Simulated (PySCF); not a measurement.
Gas-phase reaction: PO2 + H2 ⇌ PH2 + O2

Energies from PySCF, thermal terms from the rigid-rotor harmonic-oscillator model, ideal gas at 1 bar. † marks an energy on the PBE0/def2-TZVP geometry and frequencies. Open shells (unrestricted): PO2 (multiplicity 2), PH2 (multiplicity 2), O2 (multiplicity 3); the rest are closed-shell singlets. PH2: computed as isolated molecules; such fragments, hydroxides, amides, oligomers or adducts are transient or little studied in the gas.

BLYP/def2-TZVP† gives ΔH°(298 K) = 401 kJ.

Problem. What do PBE0/def2-QZVP†, ωB97X-V/def2-TZVP†, HF/def2-TZVP† give?

Solution. PBE0/def2-QZVP†: 373 kJ; ωB97X-V/def2-TZVP†: 374 kJ; HF/def2-TZVP†: 264 kJ. For scale, ΔH°(298 K) is 401 kJ at this level, 398 kJ at ωB97M-V/def2-TZVP†, and runs from 200 to 634 kJ over the 20 levels computed.
